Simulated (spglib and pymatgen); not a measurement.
This cell was written in a non-standard basis with a shifted origin.

```cif
data_Lu4Zn12
_chemical_formula_sum 'Lu4 Zn12'
_space_group_name_H-M_alt 'P 1'
_space_group_IT_number 1
_cell_length_a 11.86069
_cell_length_b 10.75914
_cell_length_c 9.88886
_cell_angle_alpha 23.203
_cell_angle_beta 33.514
_cell_angle_gamma 39.976
loop_
_space_group_symop_operation_xyz
  'x, y, z'
loop_
_atom_site_label
_atom_site_type_symbol
_atom_site_fract_x
_atom_site_fract_y
_atom_site_fract_z
_atom_site_occupancy
Lu1 Lu 0.00354 0.63638 0.65963 1
Lu2 Lu 0.05996 0.13638 0.60321 1
Lu3 Lu 0.55996 0.13638 0.93269 1
Lu4 Lu 0.50354 0.63638 0.98911 1
Zn1 Zn 0.49873 0.13638 0.28672 1
Zn2 Zn 0.36148 0.63638 0.81826 1
Zn3 Zn 0.31944 0.13638 0.90620 1
Zn4 Zn 0.06477 0.63638 0.30560 1
Zn5 Zn 0.70202 0.13638 0.47772 1
Zn6 Zn 0.24406 0.63638 0.68612 1
Zn7 Zn 0.56477 0.63638 0.22068 1
Zn8 Zn 0.86148 0.63638 0.11460 1
Zn9 Zn 0.20202 0.13638 0.77406 1
Zn10 Zn 0.74406 0.63638 0.48158 1
Zn11 Zn 0.81944 0.13638 0.11074 1
Zn12 Zn 0.99873 0.13638 0.37164 1
```

Question: Find the space group, the conventional cell and the occupied Wyckoff positions.

Answer: Orthorhombic, point group mmm, Pearson symbol oP16; the primitive cell holds 16 atoms. Sites, in one of the equivalent choices of origin:

Space group Pnma (No. 62); a = 6.5488 Å, b = 4.2390 Å, c = 9.8889 Å, α = 90.00°, β = 90.00°, γ = 90.00°

```csv
atom,site,symmetry,x,y,z
Lu,4c,.m.,0.2218,0.7500,0.1647
Zn,4c,.m.,0.0377,0.2500,0.3977
Zn,4c,.m.,0.4203,0.2500,0.3518
Zn,4c,.m.,0.2170,0.2500,0.9575
```

Coordinates from mp-1190019 of the Materials Project (computed, not measured). (spglib and pymatgen; tolerance 0.01 Å.)
